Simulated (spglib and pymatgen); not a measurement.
Space group I4/mmm (No. 139); a = b = 4.9292 Å, c = 7.2782 Å, α = β = γ = 90.00°

```
atom  site  symmetry       x       y       z
----  ----  --------  ------  ------  ------
Na      2a     4/mmm  0.0000  0.0000  0.0000
Cd      4d      -4m2  0.0000  0.5000  0.2500
Cd      2b     4/mmm  0.0000  0.0000  0.5000
```

Task: Compute the powder pattern for Cu Kα1 radiation (λ = 1.54056 Å).

Result: Simulated powder pattern, Cu Kα1, λ = 1.54056 Å (kinematic, ideal powder, no thermal factors, no anomalous dispersion; the 30 strongest lines at most, above 1 %, up to 2θ = 90°):

```json
[
 {"2θ (°)": "21.76", "I/Imax (%)": "21", "hkl": "(101)"},
 {"2θ (°)": "24.44", "I/Imax (%)": "4.0", "hkl": "(002)"},
 {"2θ (°)": "25.54", "I/Imax (%)": "7.2", "hkl": "(110)"},
 {"2θ (°)": "35.64", "I/Imax (%)": "100", "hkl": "(112)"},
 {"2θ (°)": "36.42", "I/Imax (%)": "47", "hkl": "(200)"},
 {"2θ (°)": "41.45", "I/Imax (%)": "3.9", "hkl": "(103)"},
 {"2θ (°)": "42.83", "I/Imax (%)": "7.1", "hkl": "(211)"},
 {"2θ (°)": "44.35", "I/Imax (%)": "3.2", "hkl": "(202)"},
 {"2θ (°)": "50.09", "I/Imax (%)": "9.2", "hkl": "(004)"},
 {"2θ (°)": "52.46", "I/Imax (%)": "16", "hkl": "(220)"},
 {"2θ (°)": "56.35", "I/Imax (%)": "3.1", "hkl": "(213)"},
 {"2θ (°)": "57.05", "I/Imax (%)": "1.5", "hkl": "(114)"},
 {"2θ (°)": "57.45", "I/Imax (%)": "1.5", "hkl": "(301)"},
 {"2θ (°)": "58.69", "I/Imax (%)": "1.4", "hkl": "(222)"},
 {"2θ (°)": "59.23", "I/Imax (%)": "1.3", "hkl": "(310)"},
 {"2θ (°)": "63.50", "I/Imax (%)": "17", "hkl": "(204)"},
 {"2θ (°)": "65.04", "I/Imax (%)": "32", "hkl": "(312)"},
 {"2θ (°)": "69.96", "I/Imax (%)": "1.6", "hkl": "(321)"},
 {"2θ (°)": "75.47", "I/Imax (%)": "10", "hkl": "(224)"},
 {"2θ (°)": "77.38", "I/Imax (%)": "4.8", "hkl": "(400)"},
 {"2θ (°)": "78.71", "I/Imax (%)": "1.2", "hkl": "(215)"},
 {"2θ (°)": "80.59", "I/Imax (%)": "1.1", "hkl": "(323)"},
 {"2θ (°)": "81.19", "I/Imax (%)": "1.1", "hkl": "(314)"},
 {"2θ (°)": "81.53", "I/Imax (%)": "1.1", "hkl": "(411)"},
 {"2θ (°)": "84.50", "I/Imax (%)": "7.6", "hkl": "(116)"},
 {"2θ (°)": "88.21", "I/Imax (%)": "7.0", "hkl": "(332)"},
 {"2θ (°)": "88.67", "I/Imax (%)": "6.9", "hkl": "(420)"}
]
```

Structure: Materials Project mp-1186127, relaxed with DFT. Analysis: spglib and pymatgen, 0.01 Å.
